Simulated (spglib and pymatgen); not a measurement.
# SiP2O7 structure problem

This cell was written in a non-standard basis with a shifted origin.

```cif
data_O28P8Si4
_chemical_formula_sum 'O28 P8 Si4'
_space_group_name_H-M_alt 'P 1'
_space_group_IT_number 1
_cell_length_a 12.91693
_cell_length_b 12.02293
_cell_length_c 14.95870
_cell_angle_alpha 36.511
_cell_angle_beta 149.282
_cell_angle_gamma 158.558
loop_
_space_group_symop_operation_xyz
  'x, y, z'
loop_
_atom_site_label
_atom_site_type_symbol
_atom_site_fract_x
_atom_site_fract_y
_atom_site_fract_z
_atom_site_occupancy
O1 O 0.65582 0.18734 0.74440 1
O2 O 0.09032 0.01764 0.57470 1
O3 O 0.83202 0.01454 0.13130 1
O4 O 0.31702 0.45084 0.84170 1
O5 O 0.92942 0.74344 0.36150 1
O6 O 0.67742 0.48424 0.66870 1
O7 O 0.90412 0.44584 0.43570 1
O8 O 0.33862 0.27614 0.26600 1
O9 O 0.33862 0.34854 0.76600 1
O10 O 0.83202 0.86634 0.63130 1
O11 O 0.50472 0.41874 0.13780 1
O12 O 0.09032 0.49304 0.07470 1
O13 O 0.67742 0.01264 0.16870 1
O14 O 0.65582 0.11494 0.24440 1
O15 O 0.16242 0.59714 0.37910 1
O16 O 0.90412 0.97044 0.93570 1
O17 O 0.25952 0.16654 0.44260 1
O18 O 0.06502 0.72004 0.64890 1
O19 O 0.31702 0.97924 0.34170 1
O20 O 0.50472 0.79454 0.63780 1
O21 O 0.16242 0.44894 0.87910 1
O22 O 0.48972 0.66894 0.37260 1
O23 O 0.48972 0.04474 0.87260 1
O24 O 0.73492 0.51674 0.06780 1
O25 O 0.92942 0.87184 0.86150 1
O26 O 0.73492 0.29694 0.56780 1
O27 O 0.25952 0.94674 0.94260 1
O28 O 0.06502 0.59164 0.14890 1
P1 P 0.77182 0.15164 0.05770 1
P2 P 0.89522 0.41484 0.70190 1
P3 P 0.77182 0.75604 0.55770 1
P4 P 0.09922 0.01224 0.80850 1
P5 P 0.09922 0.04864 0.30850 1
P6 P 0.89522 0.45124 0.20190 1
P7 P 0.22262 0.31184 0.95270 1
P8 P 0.22262 0.70744 0.45270 1
Si1 Si 0.37242 0.80414 0.15880 1
Si2 Si 0.37242 0.10254 0.65880 1
Si3 Si 0.62202 0.65934 0.85160 1
Si4 Si 0.62202 0.36094 0.35160 1
```

Q: What is the symmetry of this crystal? Give space group, standard cell and sites.

A: Monoclinic, point group 2/m, Pearson symbol mP40; the primitive cell holds 40 atoms. Sites, in one of the equivalent choices of origin:

Space group P2₁/c (No. 14); a = 4.7219 Å, b = 12.0229 Å, c = 8.9001 Å, α = γ = 90.00°, β = 120.87°

| atom | site | symmetry | x | y | z |
|---|---|---|---|---|---|
| Si | 4e | 1 | 0.3752 | 0.3508 | 0.1536 |
| P | 4e | 1 | 0.7746 | 0.1978 | 0.0525 |
| P | 4e | 1 | 0.1020 | 0.0182 | 0.3033 |
| O | 4e | 1 | 0.6802 | 0.2642 | 0.1635 |
| O | 4e | 1 | 0.0931 | 0.2377 | 0.0695 |
| O | 4e | 1 | 0.4925 | 0.3121 | 0.3674 |
| O | 4e | 1 | 0.8348 | 0.0741 | 0.1261 |
| O | 4e | 1 | 0.6586 | 0.4638 | 0.2392 |
| O | 4e | 1 | 0.0678 | 0.4358 | 0.1437 |
| O | 4e | 1 | 0.2623 | 0.1099 | 0.4374 |

Structure: Materials Project mp-18157, relaxed with DFT. (spglib and pymatgen; tolerance 0.01 Å.)
